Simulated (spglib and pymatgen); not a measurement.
Simulated powder pattern, Cu Kα1, λ = 1.54056 Å (kinematic, ideal powder, no thermal factors, no anomalous dispersion; the 14 strongest lines at most, above 1 %, up to 2θ = 90°):

```tsv
2θ (°)	I/Imax (%)
16.77	30
21.67	30
23.82	15
26.64	100
26.67	36
27.46	72
30.07	36
32.35	24
38.63	16
38.65	33
38.72	23
56.68	14
56.89	28
71.28	19
```

Q: Pick the candidate that matches the pattern.
(A) Li2VOF5, Imm2 (No. 44), a = 6.1408 Å, b = 6.4153 Å, c = 6.3875 Å, α = β = γ = 90.00°
(B) BaVAsO6, P2₁/c (No. 14), a = 5.7607 Å, b = 10.2437 Å, c = 8.9409 Å, α = γ = 90.00°, β = 90.83°
(C) LiZr2(AsO4)3, R-3c, hexagonal axes (No. 167), a = b = 9.3344 Å, c = 22.5954 Å, α = β = 90.00°, γ = 120.00°
(D) LiVAsO5, Pnma (No. 62), a = 7.4772 Å, b = 6.4910 Å, c = 7.4657 Å, α = β = γ = 90.00°

A: D, LiVAsO5, Pnma (No. 62), a = 7.4772 Å, b = 6.4910 Å, c = 7.4657 Å, α = β = γ = 90.00°

Other candidates: Li2VOF5, DFT-relaxed, Materials Project mp-752498; LiZr2(AsO4)3, DFT-relaxed, Materials Project mp-1195770; BaVAsO6, DFT-relaxed, Materials Project mp-17264.

The structure is the DFT-relaxed one (GGA, GGA+U or r2SCAN) of Materials Project entry mp-17387. (spglib and pymatgen; tolerance 0.01 Å.)
